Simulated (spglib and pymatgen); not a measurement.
# La2(CuNi)5: a form to analyse

Data:

```
La2(CuNi)5
1.0
    3.93800     0.00000     0.00000
    0.00000     5.08102     0.00000
    0.00000     0.00000     8.74413
La Cu Ni
2 5 5
Direct
  0.00000   0.50000   0.00000
  0.00000   0.00000   0.50000
  0.00000   0.50000   0.32953
  0.00000   0.50000   0.67047
  0.00000   0.00000   0.83353
  0.00000   0.00000   0.16647
  0.50000   0.50000   0.50000
  0.50000   0.00000   0.00000
  0.50000   0.75106   0.24907
  0.50000   0.24894   0.75093
  0.50000   0.24894   0.24907
  0.50000   0.75106   0.75093
```

### Question
Determine the space group and list the independent atoms.

### Answer
Orthorhombic, point group mmm, Pearson symbol oP12; the primitive cell holds 12 atoms. Sites, in one of the equivalent choices of origin:

Space group Pmmm (No. 47); a = 3.9380 Å, b = 5.0810 Å, c = 8.7441 Å, α = β = γ = 90.00°

```
atom  site  symmetry       x       y       z
----  ----  --------  ------  ------  ------
La      1e       mmm  0.0000  0.5000  0.0000
La      1c       mmm  0.0000  0.0000  0.5000
Cu      2r       mm2  0.0000  0.5000  0.3295
Cu      2q       mm2  0.0000  0.0000  0.1665
Cu      1h       mmm  0.5000  0.5000  0.5000
Ni      1b       mmm  0.5000  0.0000  0.0000
Ni      4v       m..  0.5000  0.2489  0.2491
```

Structure: Materials Project mp-1223292, relaxed with DFT. Worked out with spglib and pymatgen to 0.01 Å.
